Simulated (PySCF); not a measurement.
CH5AsF2Si, SMILES [AsH2][Si](F)(C)F.

Geometry: B3LYP-D3(BJ)/def2-SVP. The structure was generated by enumeration, and PubChem lists no compound with its InChIKey, so it may never have been made.

Two levels are set side by side: TDDFT-PBE/def2-SVPD (PySCF) and TDDFT-CAM-B3LYP/def2-SVPD (PySCF). Vertical, same geometry. The lowest singlet is HOMO→LUMO+1 90 % with PBE and HOMO→LUMO+1 97 % with the other functional; states are paired by order. Differences are taken from unrounded values.

```csv
quantity,TDDFT-CAM-B3LYP,TDDFT-PBE,TDDFT-PBE minus TDDFT-CAM-B3LYP
lowest singlet excitation (eV),6.48,6.03,-0.45
lowest triplet excitation (TDA) (eV),5.72,5.49,-0.23
first bright state (f over 0.05) (eV),7.24,6.88,-0.36
its oscillator strength,0.38,0.30,-0.08
```

A lower first singlet is the usual sign of a functional without exact exchange. Differences between two approximate levels are no errors against the true value.

Rough cost on one machine, each run with all the roots and properties that it gave: TDDFT-CAM-B3LYP against TDDFT-PBE about 8 times.
